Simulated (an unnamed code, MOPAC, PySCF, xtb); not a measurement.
Noncovalent pair: AsH3 (SMILES [AsH3]) (first 4 atoms) with CH3NO (SMILES NC=O); geometry from B3LYP-D3(BJ)/def2-TZVP, rigid monomers moved along the line of their centres of mass till As1···H8 is 3.21 Å.
(charge 0, multiplicity 1):
```xyz
10

As    -0.0239    -0.1165     0.0247
H     -0.0319     1.4013     0.0242
H     -0.1370    -0.2069    -1.4965
H      1.4915    -0.2007     0.0059
N     -0.5980    -0.7160     3.9822
C      0.3666     0.1987     4.2287
O      0.9874     0.8014     3.3785
H     -0.8395    -0.9313     3.0252
H     -1.0766    -1.1800     4.7334
H      0.5438     0.3521     5.3086
```

Monomers are frozen at their geometry in the pair; levels with a basis set take the counterpoise correction.

The state reached by PM3, PM7 isn't checked; PM7 holds dispersion and hydrogen-bond terms.

Codes used: the unnamed code with Gaussian orbitals; MOPAC for PM3, PM7 (differences of heats of formation); PySCF for the dispersion terms; xtb for the GFN methods. Values without a source in brackets are computed.

Question: One of these levels gives -45.0 meV for the interaction energy. Which?
A. GFN2-xTB
B. PM7
C. PBE-D4/def2-TZVPPD
D. PM3

Answer: B, PM7. The others give 209.0 (PM3), -236.1 (GFN2-xTB), -140.7 (PBE-D4/def2-TZVPPD)
